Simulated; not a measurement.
# 1T-CaClBr monolayer in a perpendicular field, part 2 of 3

Wanted: the out-of-plane response of the 1T-CaClBr monolayer. A positive field points along +c.

Plane-wave DFT, PBE-D3(BJ), built-in PAW (the session's first sound run).

So far. Step 2 (Relaxing the slab): The lattice constant a goes from 4.016 to 4.141 Å.

## 3. Atoms held, field 0

A sawtooth potential applies the field, turning back in the middle of the vacuum. With the dipole correction the typed value is the field outside the slab. The induced dipole is small, so the SCF threshold is tight.

The cell differs from the one that the last finished run ended in (c 30.070 → 20.999 Å).

Contents of input.yaml:

```yaml
crystal:
  lattice:
    - [4.1408678746, 0.0, 0.0]
    - [-2.0704339373, 3.5860967731, 0.0]
    - [0.0, 0.0, 20.9987561044]
  atoms:
    - { symbol: Br, position: [0.6666666667, 0.3333333333, 0.4285968157] }
    - { symbol: Ca, position: [0.0, 0.0, 0.5059111026] }
    - { symbol: Cl, position: [0.3333333333, 0.6666666667, 0.5714031843] }
kpoints:
  mp_grid: { grid: [12, 12, 1] }
  band_path:
    path: [[0, 0, 0], [0.5, 0, 0], [0.33333333, 0.33333333, 0], [0, 0, 0]]
    npoints: 16
hamiltonian:
  xc: pbe
  dispersion: d3bj
scf:
  occupations: { method: fermi_dirac, width: 0.05 }
  convergence: { dr2_threshold: 1.0e-10 }
efield:
  axis: 3
  dipole_correction: true
  ramp_position: 0.97
  ramp_width: 0.06
  amplitude: 0
output:
  dos: { projected: true, e_range: [-6, 5] }
  bader: true
  write_potential: true
  write_density: true
  volumetric_format: npy
  elf: true
```

Command:

```bash
$ dft run input.yaml --threads 2 --pin off --max-ram 3072MiB --backend cpu --events-out ev --progress --plain --runs-dir out
```

Numbers of over 12 decimals in the logs are rounded to 6 here.

Output:

```text
[...]
Crystal: 3 atoms, lattice volume = 311.822 Å³
Basis set: ecut = 420 eV, 6023 PW (Γ)
Bands: 16, of which v1, the nominal top of the filled ones, is band 12 counted from 1 (11 counted from 0)
Symmetry: 6 space group operations
[...]
k-points: 19 of 144 (time reversal used)
[...]
SCF iter   1: F=—  HF=-5686.711810 eV  |F-HF|=—  |Δ(HF+E_count)|=         —  Δρ=4.67e-4  dr2=4.17e-3  ethr=1.77e-3  p=0.023 e·Å  D=1.32e-2 V/Å  ΔV_dip=-0.28 eV  dr2_dipole=1.11e-4  V_vac-E_F(+/−)=4.83/5.10 eV  ⟨swp⟩=13.7  Hψ=2997  notcnv=0
efield: sawtooth ramp at fractional position 0.9700 (set: `efield.ramp_position`, or a place that a band, a saddle search or an elastic batch's reference lends), width 0.0600; the density the first Hamiltonian is built on has a dipole p = 0.023 e·Å; the dipole correction subtracts the counter field D = 1.32e-2 V/Å, which shifts the + side's vacuum level by -0.28 eV against the − side's; the planar-averaged density in the ramp window peaks in size at 3.9e-6 e/Å³
[...]
SCF iter   2: F=—  HF=-5686.714866 eV  |F-HF|=—  |Δ(HF+E_count)|=   3.06e-3  Δρ=6.01e-4  dr2=3.53e-3  ethr=1.74e-5  p=0.028 e·Å  D=1.63e-2 V/Å  ΔV_dip=-0.34 eV  dr2_dipole=1.47e-4  V_vac-E_F(+/−)=4.88/5.22 eV  ⟨swp⟩=2.1  Hψ=725  notcnv=0
[...]
SCF iter  10: F=-5686.714131 eV  HF=-5686.714131 eV  |F-HF|=9.09e-13  |Δ(HF+E_count)|=  9.28e-11  Δρ=4.03e-8  dr2=3.72e-12  ethr=1.00e-12  p=0.022 e·Å  D=1.25e-2 V/Å  ΔV_dip=-0.26 eV  dr2_dipole=4.37e-14  V_vac-E_F(+/−)=4.93/5.19 eV  ⟨swp⟩=3.8  Hψ=810  notcnv=0
SCF 1 converged in 10 iterations: F = -5686.714131 eV  dr2 = 3.72e-12
[...]
NSCF: frozen V_eff on 49 k-points
efield: sawtooth ramp at fractional position 0.9700 (kept from the solve that this one continues, or follows in the run), width 0.0600; the density the first Hamiltonian is built on has a dipole p = 0.022 e·Å; the dipole correction subtracts the counter field D = 1.25e-2 V/Å, which shifts the + side's vacuum level by -0.26 eV against the − side's; the planar-averaged density in the ramp window peaks in size at 2.5e-7 e/Å³
[...]
SCF converged after 10 iterations
Free energy (F): -5686.714131 eV
[...]
Internal energy: -5686.714131 eV  (E = F + TS)
E sigma→0 (E₀):  -5686.714131 eV
Fermi energy:    -2.296602 eV
Dipole field:    D = 0.012502 V/Å  (p = 0.021543 e·Å, saw-weighted, corrected)
Work function:   Φ+ = 4.9324 eV   Φ− = 5.1949 eV
Levels:          The Fermi level and band energies are counted from a zero that moves with the ramp; work functions are not
[...]
--- Band table (eV; the first three rows and the last of 19) ---
  k-point 0: bands = [... 8 lower, -6.1659, -5.2238, -4.8630, -4.8630, 0.6520, 1.0160, 1.0160, 1.4463]
  k-point 1: bands = [... 8 lower, -6.1662, -5.2129, -4.9711, -4.8948, 0.8063, 0.9723, 1.0908, 1.4760]
  k-point 2: bands = [... 8 lower, -6.1676, -5.3784, -5.0698, -4.9778, 0.7403, 1.2929, 1.3082, 1.5556]
  k-point 18: bands = [... 8 lower, -6.3934, -5.7110, -5.6944, -5.3685, 1.3030, 1.3177, 1.5936, 2.5142]
--- Bader charges: 3 sites ---
  site symbol  charge [e]  shift [e]
     0     Br     -0.7458     0.0001
     1     Ca      1.5347     0.0002
     2     Cl     -0.7889     0.0001
  estimated error of the sums over rays = 3.5e-4 e
```

Wall time 64 s (2 threads of Arm Neoverse N1, shared host); peak memory 0.48 GiB; 57 s of CPU time.

Reading the cycles: dr2 is the Hartree energy of the density residual (eV), the measure of convergence; HF is the Harris–Foulkes estimate of the energy, which meets the free energy F at convergence.

Numbers from this step:

```
dipole along the normal            : 0.02154 e·Å
gap along the path                 : 5.129 eV
smallest direct gap along the path : 5.515 eV
step between the vacuum levels     : -0.2625 eV
ionisation energy, upper face      : 7.499 eV
electron affinity, upper face      : 2.370 eV
ionisation energy, lower face      : 7.761 eV
gap, the smaller of path and mesh  : 5.129 eV
```

Running mean over a fixed 2.8 Å (it still follows the layers) of the planar mean; the ramp of the sawtooth is left out. Electron's electrostatic potential energy less the Fermi level against z:

| z (Å) | electron's electrostatic potential energy less the Fermi level (eV) |
| --- | --- |
| 3.0 | 5.19 |
| 3.5 | 5.19 |
| 4.0 | 5.19 |
| 4.5 | 5.19 |
| 5.0 | 5.19 |
| 5.5 | 5.19 |
| 6.0 | 5.17 |
| 6.5 | 5.07 |
| 7.0 | 4.57 |
| 7.5 | 2.85 |
| 8.0 | 0.638 |
| 8.5 | -0.975 |
| 9.0 | -2.69 |
| 9.5 | -4.73 |
| 10.0 | -5.57 |
| 10.5 | -5.24 |
| 11.0 | -4.87 |
| 11.5 | -4.17 |
| 12.0 | -2.28 |
| 12.5 | -0.226 |
| 13.0 | 1.45 |
| 13.5 | 3.21 |
| 14.0 | 4.48 |
| 14.5 | 4.85 |
| 15.0 | 4.92 |
| 15.5 | 4.93 |
| 16.0 | 4.93 |
| 16.5 | 4.93 |
| 17.0 | 4.93 |
| 17.5 | 4.93 |
| 18.0 | 4.93 |

The density of states has structure finer than the step of the table below, so its rows give means over 0.25 eV, whole bins alone (the curve runs from -6 to 3.43 eV). Peaks (eV: height): -4.570: 8.97, -4.210: 54.8, -3.880: 21.6, -3.490: 24.0, -3.050: 13.3.

Density of states against energy, zero at the Fermi level of the run, which the smearing sets inside the gap; means over each step:

| energy (eV) | density of states (states/eV a cell) |
| --- | --- |
| -5.00 | 0 |
| -4.75 | 2.60 |
| -4.50 | 5.46 |
| -4.25 | 8.39 |
| -4.00 | 7.49 |
| -3.75 | 1.08 |
| -3.50 | 5.72 |
| -3.25 | 3.05 |
| -3.00 | 9.23 |
| -2.75 | 5.05 |
| -2.50 | 0.371 |
| -2.25 | 0 |
| -2.00 | 0 |
| -1.75 | 0 |
| -1.50 | 0 |
| -1.25 | 0 |
| -1.00 | 0 |
| -0.75 | 0 |
| -0.50 | 0 |
| -0.25 | 0 |
| 0.00 | 0 |
| 0.25 | 0 |
| 0.50 | 0 |
| 0.75 | 0 |
| 1.00 | 0 |
| 1.25 | 0 |
| 1.50 | 0 |
| 1.75 | 0 |
| 2.00 | 0 |
| 2.25 | 0 |
| 2.50 | 0.313 |
| 2.75 | 2.31 |
| 3.00 | 3.81 |
| 3.25 | 1.68 |

Projected DOS per atom over height of the atomic layer and energy from the Fermi level. Layers: Br Ca Cl from below.

Ten even steps from '0' (0.0 states/eV) to '9' (6.8 states/eV), each cell a mean:
```
000
000
000
000
000
000
000
000
000
000
000
000
000
000
701
601
201
209
104
000
000
000
```
Columns: height of the atomic layer (Å) from 9 to 12.0 (not evenly spaced); rows upwards: energy from the Fermi level (eV) from -5.96 to 3.4.

The electronic bands at the labelled points (eV, zero at the Fermi level of the run, which the smearing sets inside the gap):

| point | band 9 | band 10 | band 11 | band 12 | band 13 | band 14 | band 15 | band 16 |
| --- | --- | --- | --- | --- | --- | --- | --- | --- |
| Γ | -3.87 | -2.93 | -2.57 | -2.57 | 2.95 | 3.31 | 3.31 | 3.74 |
| halfway | -3.87 | -3.37 | -2.81 | -2.79 | 2.87 | 3.83 | 3.86 | 4.08 |
| M | -3.89 | -3.48 | -3.05 | -2.97 | 2.56 | 4.20 | 4.43 | 4.95 |
| halfway | -4.02 | -3.45 | -3.21 | -3.04 | 2.94 | 3.99 | 4.15 | 4.81 |
| K | -4.10 | -3.41 | -3.40 | -3.07 | 3.60 | 3.61 | 3.89 | 4.81 |
| halfway | -3.93 | -3.44 | -2.92 | -2.83 | 3.13 | 3.41 | 4.16 | 4.26 |
| Γ | -3.87 | -2.93 | -2.57 | -2.57 | 2.95 | 3.31 | 3.31 | 3.74 |

Electrostatic potential energy in the ca plane at fractional y = 0.000, with atoms of Ca within 0.2 Å of it. With pseudopotentials it is smooth inside the atoms' cores, unlike the true potential.

Ten even steps from '0' (-25 eV) to '9' (3 eV), each cell a mean:
```
99999999999999998610000478999999999999999999
99999999999999998741003688999999999999999999
99999999999999998875456789999999999999999999
99999999999999998888778889999999999999999999
99999999999999988888888889999999999999999999
99999999999999988888888889999999999999999999
99999999999999988888888889999999999999999999
99999999999999998877667889999999999999999999
99999999999999998763125789999999999999999999
99999999999999998620001578999999999999999999
99999999999999998610000478999999999999999999
```
Columns run along c (16.0 Å, from fractional 0.16 to 0.92 of the cell; values clipped at the 3rd and 97th percentile), rows up along a (4.1 Å). Atoms in or near the plane, at fractional coordinates: Ca at (0.51, 0.00).

ELF in the ca plane at fractional y = 0.000, with atoms of Ca within 0.2 Å of it. It is the smooth field of the valence electrons, not physical close to the nuclei.

Values, 6 rows by 16 columns, each cell a mean:
```
0.00 0.00 0.00 0.00 0.00 0.00 0.04 0.08 0.74 0.65 0.04 0.01 0.00 0.00 0.00 0.00
0.00 0.00 0.00 0.00 0.00 0.06 0.34 0.43 0.19 0.18 0.36 0.15 0.01 0.00 0.00 0.00
0.00 0.00 0.00 0.00 0.01 0.18 0.63 0.76 0.26 0.38 0.71 0.37 0.04 0.00 0.00 0.00
0.00 0.00 0.00 0.00 0.01 0.15 0.59 0.72 0.21 0.31 0.67 0.33 0.03 0.00 0.00 0.00
0.00 0.00 0.00 0.00 0.00 0.03 0.22 0.27 0.33 0.27 0.21 0.09 0.01 0.00 0.00 0.00
0.00 0.00 0.00 0.00 0.00 0.00 0.02 0.08 0.79 0.73 0.03 0.01 0.00 0.00 0.00 0.00
```
Columns run along c (16.0 Å, from fractional 0.09 to 0.85 of the cell), rows up along a (4.1 Å). Atoms in or near the plane, at fractional coordinates: Ca at (0.51, 0.00).

Valence density in the ca plane at fractional y = 0.000, with atoms of Ca within 0.2 Å of it. It is the smooth field of the valence electrons, not physical close to the nuclei.

Values in e/Å³, 6 rows by 16 columns, each cell a mean:
```
0.0 0.0 0.0 0.0 0.0 0.0 0.4 3.5 0.5 0.0 0.0 0.0 0.0 0.0 0.0 0.0
0.0 0.0 0.0 0.0 0.0 0.1 0.1 0.3 0.1 0.1 0.0 0.0 0.0 0.0 0.0 0.0
0.0 0.0 0.0 0.0 0.0 0.2 0.2 0.1 0.2 0.1 0.0 0.0 0.0 0.0 0.0 0.0
0.0 0.0 0.0 0.0 0.0 0.2 0.2 0.1 0.2 0.1 0.0 0.0 0.0 0.0 0.0 0.0
0.0 0.0 0.0 0.0 0.0 0.1 0.1 0.7 0.2 0.0 0.0 0.0 0.0 0.0 0.0 0.0
0.0 0.0 0.0 0.0 0.0 0.0 0.6 4.7 0.7 0.0 0.0 0.0 0.0 0.0 0.0 0.0
```
Columns run along c (16.0 Å, from fractional 0.16 to 0.92 of the cell), rows up along a (4.1 Å). Atoms in or near the plane, at fractional coordinates: Ca at (0.51, 0.00).

The gap is 5.13 eV, with the valence edge 7.50 eV and the conduction edge 2.37 eV under the upper vacuum level.

## 4. Single point, field 0.03 V/Å

Edit input.yaml of step 3 so:

```diff
@@ -25,6 +25,4 @@
   ramp_width: 0.06
-  amplitude: 0
+  amplitude: 0.03
 output:
-  dos: { projected: true, e_range: [-6, 5] }
-  bader: true
   write_potential: true
@@ -32,2 +30 @@
   volumetric_format: npy
-  elf: true
```

Output:

```text
[...]
Crystal: 3 atoms, lattice volume = 311.822 Å³
Basis set: ecut = 420 eV, 6023 PW (Γ)
Bands: 16, of which v1, the nominal top of the filled ones, is band 12 counted from 1 (11 counted from 0)
Symmetry: 6 space group operations
[...]
k-points: 19 of 144 (time reversal used)
[...]
--- Band table (eV; the first three rows and the last of 19) ---
  k-point 0: bands = [... 8 lower, -6.1586, -5.2299, -4.8736, -4.8736, 0.6536, 1.0145, 1.0145, 1.4454]
  k-point 1: bands = [... 8 lower, -6.1587, -5.2193, -4.9813, -4.9055, 0.8083, 0.9716, 1.0892, 1.4753]
  k-point 2: bands = [... 8 lower, -6.1597, -5.3889, -5.0765, -4.9890, 0.7389, 1.2913, 1.3148, 1.5557]
  k-point 18: bands = [... 8 lower, -6.3938, -5.7202, -5.6963, -5.3811, 1.3027, 1.3166, 1.5913, 2.5105]
[key lines of the parts left out:]
SCF converged after 11 iterations
Free energy (F): -5686.714924 eV
Fermi energy:    -2.302578 eV
Dipole field:    D = 0.018156 V/Å  (p = 0.031287 e·Å, saw-weighted, corrected)
```

The job ended after 5.9 min (2 threads; peak memory 0.45 GiB).

The dipole is 0.0313 e·Å, 0.00974 e·Å from its value without field, and the gap 5.138 eV.

## 5. Single point, field -0.03 V/Å

Edit input.yaml of step 4 so:

```diff
@@ -25,3 +25,3 @@
   ramp_width: 0.06
-  amplitude: 0.03
+  amplitude: -0.03
 output:
```

Output:

```text
[...]
Crystal: 3 atoms, lattice volume = 311.822 Å³
Basis set: ecut = 420 eV, 6023 PW (Γ)
Bands: 16, of which v1, the nominal top of the filled ones, is band 12 counted from 1 (11 counted from 0)
Symmetry: 6 space group operations
[...]
k-points: 19 of 144 (time reversal used)
[...]
--- Band table (eV; the first three rows and the last of 19) ---
  k-point 0: bands = [... 8 lower, -6.1734, -5.2177, -4.8523, -4.8523, 0.6491, 1.0175, 1.0175, 1.4456]
  k-point 1: bands = [... 8 lower, -6.1738, -5.2064, -4.9608, -4.8840, 0.8031, 0.9728, 1.0923, 1.4753]
  k-point 2: bands = [... 8 lower, -6.1756, -5.3679, -5.0631, -4.9667, 0.7415, 1.2944, 1.3001, 1.5538]
  k-point 18: bands = [... 8 lower, -6.3935, -5.7017, -5.6921, -5.3559, 1.3032, 1.3188, 1.5958, 2.5177]
[key lines of the parts left out:]
SCF converged after 11 iterations
Free energy (F): -5686.713631 eV
Fermi energy:    -2.290657 eV
Dipole field:    D = 0.006847 V/Å  (p = 0.011799 e·Å, saw-weighted, corrected)
```

Elapsed: 6.2 min, on 2 threads; peak memory 0.46 GiB; 36 s of CPU time.

The dipole is 0.0118 e·Å, -0.00974 e·Å from its value without field, and the gap 5.120 eV.

## 6. Single point, field 0.15 V/Å

Edit input.yaml of step 5 so:

```diff
@@ -25,3 +25,3 @@
   ramp_width: 0.06
-  amplitude: -0.03
+  amplitude: 0.15
 output:
```

Output:

```text
[...]
Crystal: 3 atoms, lattice volume = 311.822 Å³
Basis set: ecut = 420 eV, 6023 PW (Γ)
Bands: 16, of which v1, the nominal top of the filled ones, is band 12 counted from 1 (11 counted from 0)
Symmetry: 6 space group operations
[...]
k-points: 19 of 144 (time reversal used)
[...]
--- Band table (eV; the first three rows and the last of 19) ---
  k-point 0: bands = [... 8 lower, -6.1305, -5.2532, -4.9162, -4.9162, 0.6487, 1.0077, 1.0077, 1.4254]
  k-point 1: bands = [... 8 lower, -6.1300, -5.2442, -5.0221, -4.9487, 0.8053, 0.9655, 1.0824, 1.4546]
  k-point 2: bands = [... 8 lower, -6.1295, -5.4306, -5.1025, -5.0337, 0.7318, 1.2844, 1.3260, 1.5329]
  k-point 18: bands = [... 8 lower, -6.3999, -5.7561, -5.7007, -5.4317, 1.3005, 1.3115, 1.5817, 2.4946]
[key lines of the parts left out:]
SCF converged after 11 iterations
Free energy (F): -5686.721017 eV
Fermi energy:    -2.326816 eV
Dipole field:    D = 0.040779 V/Å  (p = 0.070272 e·Å, saw-weighted, corrected)
```

It took 4.7 min on 2 threads; peak memory 0.44 GiB.

The dipole is 0.0703 e·Å, 0.0487 e·Å from its value without field, and the gap 5.174 eV.

## 7. Atoms held, field 0.25 V/Å

Edit input.yaml of step 6 so:

```diff
@@ -25,3 +25,3 @@
   ramp_width: 0.06
-  amplitude: 0.15
+  amplitude: 0.25
 output:
```

Output:

```text
[...]
Crystal: 3 atoms, lattice volume = 311.822 Å³
Basis set: ecut = 420 eV, 6023 PW (Γ)
Bands: 16, of which v1, the nominal top of the filled ones, is band 12 counted from 1 (11 counted from 0)
Symmetry: 6 space group operations
[...]
k-points: 19 of 144 (time reversal used)
[...]
--- Band table (eV; the first three rows and the last of 19) ---
  k-point 0: bands = [... 8 lower, -6.1087, -5.2715, -4.9517, -4.9517, 0.6290, 1.0012, 1.0012, 1.3734]
  k-point 1: bands = [... 8 lower, -6.1078, -5.2642, -5.0558, -4.9847, 0.7878, 0.9558, 1.0759, 1.4040]
  k-point 2: bands = [... 8 lower, -6.1058, -5.4649, -5.1231, -5.0710, 0.7238, 1.2779, 1.3106, 1.4799]
  k-point 18: bands = [... 8 lower, -6.4105, -5.7846, -5.7005, -5.4743, 1.2974, 1.3064, 1.5728, 2.4798]
[key lines of the parts left out:]
SCF converged after 11 iterations
Free energy (F): -5686.729669 eV
Fermi energy:    -2.347288 eV
Dipole field:    D = 0.059641 V/Å  (p = 0.102775 e·Å, saw-weighted, corrected)
```

The job ended after 3.3 min (2 threads; peak memory 0.46 GiB; 37 s of CPU time).

The dipole is 0.103 e·Å, 0.0812 e·Å from its value without field, and the gap 5.203 eV.

## 8. Single point, field -0.25 V/Å

Edit input.yaml of step 7 so:

```diff
@@ -25,4 +25,6 @@
   ramp_width: 0.06
-  amplitude: 0.25
+  amplitude: -0.25
 output:
+  dos: { projected: true, e_range: [-6, 5] }
+  bader: true
   write_potential: true
@@ -30 +32,2 @@
   volumetric_format: npy
+  elf: true
```

Output:

```text
[...]
Crystal: 3 atoms, lattice volume = 311.822 Å³
Basis set: ecut = 420 eV, 6023 PW (Γ)
Bands: 16, of which v1, the nominal top of the filled ones, is band 12 counted from 1 (11 counted from 0)
Symmetry: 6 space group operations
[...]
k-points: 19 of 144 (time reversal used)
[...]
k-point 2: bands = [... 8 lower, -6.2375, -5.2910, -5.0119, -4.8860, 0.7442, 1.1754, 1.3039, 1.5083]
  k-point 18: bands = [... 8 lower, -6.4076, -5.6665, -5.6315, -5.2653, 1.3010, 1.3244, 1.6099, 2.5405]
--- Bader charges: 3 sites ---
  site symbol  charge [e]  shift [e]
     0     Br     -0.7379     0.0001
     1     Ca      1.5336     0.0002
     2     Cl     -0.7957     0.0001
  estimated error of the sums over rays = 4.2e-4 e
[key lines of the parts left out:]
SCF converged after 11 iterations
Free energy (F): -5686.718897 eV
Fermi energy:    -2.248476 eV
Dipole field:    D = -0.034628 V/Å  (p = -0.059672 e·Å, saw-weighted, corrected)
```

Run time: 83 s. Hardware: 2 threads; peak memory 0.46 GiB.

The dipole is -0.0597 e·Å, -0.0812 e·Å from its value without field, and the gap 5.050 eV.

## 9. Response, atoms held

This step: plane-wave DFT, PBE-D3(BJ), built-in PAW; response to a field along the normal, atoms held.

The dipoles give the slope, and the difference of two potentials shows where the field is screened.

This step gave:

```yaml
equivalent_conductor_thickness_p_eps_0ae: 3.958 Å
distance_between_the_outer_atoms: 2.999 Å
```

Dipole of the cell against applied field:

| applied field (V/Å) | dipole of the cell (e·Å) |
| --- | --- |
| -0.250 | -0.0597 |
| -0.030 | 0.0118 |
| 0.000 | 0.0215 |
| 0.030 | 0.0313 |
| 0.150 | 0.0703 |
| 0.250 | 0.103 |

Local field over the applied field, running mean. From the potentials at -0.03 and 0.03 V/Å; running mean over 2.5 Å. The local field over applied field by z:

| z (Å) | local field over applied field |
| --- | --- |
| 4.5 | 0.999 |
| 5.0 | 0.998 |
| 5.5 | 0.993 |
| 6.0 | 0.979 |
| 6.5 | 0.939 |
| 7.0 | 0.849 |
| 7.5 | 0.707 |
| 8.0 | 0.546 |
| 8.5 | 0.394 |
| 9.0 | 0.286 |
| 9.5 | 0.245 |
| 10.0 | 0.252 |
| 10.5 | 0.268 |
| 11.0 | 0.285 |
| 11.5 | 0.309 |
| 12.0 | 0.368 |
| 12.5 | 0.474 |
| 13.0 | 0.614 |
| 13.5 | 0.760 |
| 14.0 | 0.884 |
| 14.5 | 0.955 |
| 15.0 | 0.985 |
| 15.5 | 0.996 |
| 16.0 | 0.999 |
| 16.5 | 1.000 |

Electrons, planar mean, per unit field. Induced electron density against z:

| z (Å) | induced electron density (e/Å³ per V/Å) |
| --- | --- |
| 4.08 | 5.9e-7 |
| 4.37 | 1.3e-6 |
| 4.81 | 4.2e-6 |
| 5.10 | 9.0e-6 |
| 5.54 | 2.8e-5 |
| 5.83 | 5.8e-5 |
| 6.12 | 1.2e-4 |
| 6.56 | 3.2e-4 |
| 6.85 | 6.1e-4 |
| 7.15 | 0.00110 |
| 7.58 | 0.00235 |
| 7.87 | 0.00325 |
| 8.31 | 0.00297 |
| 8.60 | 0.00164 |
| 8.90 | 7.3e-4 |
| 9.33 | -1.3e-5 |
| 9.62 | -9.2e-4 |
| 9.92 | -0.00153 |
| 10.35 | -6.8e-4 |
| 10.65 | 9.0e-5 |
| 11.08 | 9.1e-4 |
| 11.37 | 7.9e-4 |
| 11.67 | 1.6e-4 |
| 12.10 | -8.8e-4 |
| 12.40 | -0.00187 |
| 12.69 | -0.00304 |
| 13.12 | -0.00279 |
| 13.42 | -0.00187 |
| 13.85 | -8.2e-4 |
| 14.14 | -4.4e-4 |
| 14.44 | -2.3e-4 |
| 14.87 | -7.9e-5 |
| 15.17 | -3.8e-5 |
| 15.46 | -1.8e-5 |
| 15.89 | -5.5e-6 |
| 16.19 | -2.5e-6 |
| 16.62 | -7.8e-7 |
| 16.92 | -3.6e-7 |

The smaller of the gaps on the path and on the k-mesh, counted as 0 under 0.03 eV; in a wide-gap layer a fall can come from a state in the tilted vacuum. Gap against applied field:

| applied field (V/Å) | gap (eV) |
| --- | --- |
| -0.250 | 5.05 |
| -0.030 | 5.12 |
| 0.000 | 5.13 |
| 0.030 | 5.14 |
| 0.150 | 5.17 |
| 0.250 | 5.20 |

By hand: between -0.03 and 0.03 V/Å the dipole changes by 0.01949 e·Å, a slope of 0.3248 e·Å²/V. A perfect conductor of thickness t has p = ε₀AEt, so t = 180.95 × 0.3248 / 14.850 = 3.96 Å (e/ε₀ = 180.95 V·Å, A in Å²).

The induced dipole is that of a conductor 3.96 Å thick.

(Part 2 of 3 ends here.)

[Logs are printed without paths, hosts, clocks, repeated set-up lines and the standing remarks that a program may print on its own settings, such as how far it seeks lower states.]

[Hosts, paths, dates, database ids (printed as entryN), source tags and the programs' standing remarks are cut or masked in the printed files.]

[Maps of the electrostatic potential energy from the program leave out the sawtooth potential of an applied field or a dipole correction, so their vacuum need not be flat; planar profiles and work functions include it.]
